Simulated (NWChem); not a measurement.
C2H7NSi; SMILES C/N=C\[SiH3]

```xyz
11

C     -0.7634    -1.7402     0.0000
N      0.6299    -1.3400     0.0000
C      0.9374    -0.1020     0.0000
Si    -0.1907     1.4510     0.0000
H     -1.4896    -0.9101     0.0000
H     -0.9488    -2.3666    -0.8808
H     -0.9488    -2.3666     0.8808
H      2.0155     0.1067     0.0000
H     -1.0601     1.5103    -1.2066
H     -1.0601     1.5103     1.2066
H      0.7077     2.6352     0.0000
```
Atoms are numbered in this order, from 1.

Results from NWChem. Medium grid unless said otherwise, to which SCAN and Minnesota functionals are sensitive. Structure relaxed at the B3LYP/6-31G* (spherical d) level. B3LYP is NWChem's, with the RPA form of VWN correlation. Total energies of different functionals are on different scales.

```json
[
 {"level": "PBE/def2-TZVP", "energy (Ha)": "-424.3541", "highest occupied level (eV)": "-5.62", "orbital gap (eV)": "3.52", "dipole (D)": "0.94"},
 {"level": "B3LYP/def2-TZVP", "energy (Ha)": "-424.7150", "highest occupied level (eV)": "-6.78", "orbital gap (eV)": "5.49", "dipole (D)": "1.07"},
 {"level": "PBE0/def2-TZVP", "energy (Ha)": "-424.3955", "highest occupied level (eV)": "?", "orbital gap (eV)": "?", "dipole (D)": "1.06"},
 {"level": "TPSSh/def2-TZVP", "energy (Ha)": "-424.7195", "highest occupied level (eV)": "-6.25", "orbital gap (eV)": "4.73", "dipole (D)": "1.03"},
 {"level": "PW6B95/def2-TZVP", "energy (Ha)": "-425.1113", "highest occupied level (eV)": "-7.11", "orbital gap (eV)": "6.13", "dipole (D)": "1.06"},
 {"level": "r2SCAN/def2-TZVP", "energy (Ha)": "-424.5736", "highest occupied level (eV)": "-5.88", "orbital gap (eV)": "3.95", "dipole (D)": "0.99"}
]
```

### Question
Complete the blanks.

### Answer

- PBE0/def2-TZVP, highest occupied level (eV): -7.00
- PBE0/def2-TZVP, orbital gap (eV): 5.93
